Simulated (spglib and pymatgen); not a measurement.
Simulated powder pattern, Cu Kα1, λ = 1.54056 Å (kinematic, ideal powder, no thermal factors, no anomalous dispersion; the 14 strongest lines at most, above 1 %, up to 2θ = 90°):

```csv
2θ (°),I/Imax (%)
23.23,8.5
33.08,7.0
40.82,100
47.49,47
53.51,3.6
59.10,2.7
69.42,29
74.31,1.7
79.09,1.2
83.78,34
88.44,10
```

Question: Pick the candidate that matches the pattern.
(A) TiB2, P6/mmm (No. 191), a = b = 3.0259 Å, c = 3.2288 Å, α = β = 90.00°, γ = 120.00°
(B) Ti2Rh, I4/mmm (No. 139), a = b = 3.0520 Å, c = 9.8159 Å, α = β = γ = 90.00°
(C) TiRh3, Pm-3m (No. 221), a = b = c = 3.8260 Å, α = β = γ = 90.00°
(D) TiRh, Pm-3m (No. 221), a = b = c = 3.1152 Å, α = β = γ = 90.00°

Answer: C, TiRh3, Pm-3m (No. 221), a = b = c = 3.8260 Å, α = β = γ = 90.00°

Other candidates: TiRh, DFT-relaxed, Materials Project mp-11563; Ti2Rh, DFT-relaxed, Materials Project mp-1018124; TiB2, DFT-relaxed, Materials Project mp-1145.

Coordinates from mp-1152 of the Materials Project (computed, not measured). Worked out with spglib and pymatgen to 0.01 Å.
